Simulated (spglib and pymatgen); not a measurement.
Space group I4/mcm (No. 140); a = 10.4152 Å, b = 10.4152 Å, c = 5.1031 Å, α = 90.00°, β = 90.00°, γ = 90.00°

```
atom  site  symmetry       x       y       z
----  ----  --------  ------  ------  ------
Ti      4b      -42m  0.0000  0.5000  0.2500
Ti     16k       m..  0.2091  0.0727  0.0000
Si      4a       422  0.0000  0.0000  0.2500
Sb      8h      m.2m  0.1642  0.3358  0.0000
```

Generate every atomic position in the conventional cell.

32 atoms, in fractional coordinates:

```csv
atom,x,y,z
Ti,0.0000,0.5000,0.2500
Ti,0.0000,0.5000,0.7500
Ti,0.5000,0.0000,0.2500
Ti,0.5000,0.0000,0.7500
Ti,0.0727,0.2091,0.5000
Ti,0.0727,0.7909,0.0000
Ti,0.2091,0.0727,0.0000
Ti,0.2091,0.9273,0.5000
Ti,0.2909,0.4273,0.5000
Ti,0.2909,0.5727,0.0000
Ti,0.4273,0.2909,0.0000
Ti,0.4273,0.7091,0.5000
Ti,0.5727,0.2909,0.5000
Ti,0.5727,0.7091,0.0000
Ti,0.7091,0.4273,0.0000
Ti,0.7091,0.5727,0.5000
Ti,0.7909,0.0727,0.5000
Ti,0.7909,0.9273,0.0000
Ti,0.9273,0.2091,0.0000
Ti,0.9273,0.7909,0.5000
Si,0.0000,0.0000,0.2500
Si,0.0000,0.0000,0.7500
Si,0.5000,0.5000,0.2500
Si,0.5000,0.5000,0.7500
Sb,0.1642,0.3358,0.0000
Sb,0.1642,0.6642,0.5000
Sb,0.3358,0.1642,0.5000
Sb,0.3358,0.8358,0.0000
Sb,0.6642,0.1642,0.0000
Sb,0.6642,0.8358,0.5000
Sb,0.8358,0.3358,0.5000
Sb,0.8358,0.6642,0.0000
```

Coordinates from mp-1208204 of the Materials Project (computed, not measured). Analysis: spglib and pymatgen, 0.01 Å.
